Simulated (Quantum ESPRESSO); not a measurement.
# Electric field gradients in BeO (changed cell)

```xyz
4
Lattice="2.6943 0.0000 0.0000 -1.3471 2.3333 0.0000 0.0000 0.0000 4.3760" Properties=species:S:1:pos:R:3 pbc="T T T"
Be     0.0000     1.5555     0.0407
Be     1.3471     0.7778     2.2287
O      0.0000     1.5555     1.6512
O      1.3471     0.7778     3.8393
```
The cell was made here from a computed Materials Project entry: Be1 and its equivalents moved by 0.04 Å along (0.00, 0.00, 1.00), space group kept. The parent is BeO in P6₃mc. Stability against distortions was not tested.

Computed: field gradients by the PAW reconstruction of the field gradient on a scalar-relativistic PBE ground state (a modified build of Quantum ESPRESSO, JTH datasets), 22.5 Ha, k-mesh 9×9×5 through Γ.

```tsv
site	site symmetry	Vzz (a.u.)	η_Q	∣C_Q∣ (MHz)
Be (atoms 1, 2)	3m	under 0.02	–	under 0.25 (⁹Be)
O (atoms 3, 4)	3m	0.023	0.00	0.14 (¹⁷O)
```

Quadrupole moments taken as inputs (sizes, barn, from the tables of PySCF and pymatgen): ⁹Be 0.0529, ¹⁷O 0.0256.

Convention: |Vzz| is the largest principal value, η_Q = (Vxx − Vyy)/Vzz, |C_Q| = |eQVzz/h|. Cores are frozen. Against all-electron runs on small test molecules, this scheme's |Vzz| missed by −2 to +6 % on O. The structure is static (0 K, no zero-point motion).
